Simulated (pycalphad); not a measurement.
CALPHAD calculation (pycalphad, COST 507 light-alloy database (1999)), 1 atm. No gas phase is included, though pure Mg would boil below 1327 °C. These are 1990s assessments: newer ones move some temperatures and phases. Diffusion is slow at the low end, where real alloys seldom reach equilibrium.

**Li-16.4Al-73Mg (at.%): equilibrium cooling sequence**

| T (°C) | phases above | phases below |
|---|---|---|
| 525.6 | LIQUID | HCP_A3 + LIQUID |
| 404.2 | HCP_A3 + LIQUID | ALLI + HCP_A3 + LIQUID |
| 386.3 | ALLI + HCP_A3 + LIQUID | ALLI + HCP_A3 |
| 341.5 | ALLI + HCP_A3 | ALLI + ALMG_GAMMA + HCP_A3 |

Changes were sought between steps of 50 K, so a narrower field can be missed.

Database names, with the compositions (at.%) that they take in these runs: ALLI: Al 50 Li 48 Mg 0-2; ALMG_GAMMA: Mg 59 Al 41. HCP_A3 is hcp.
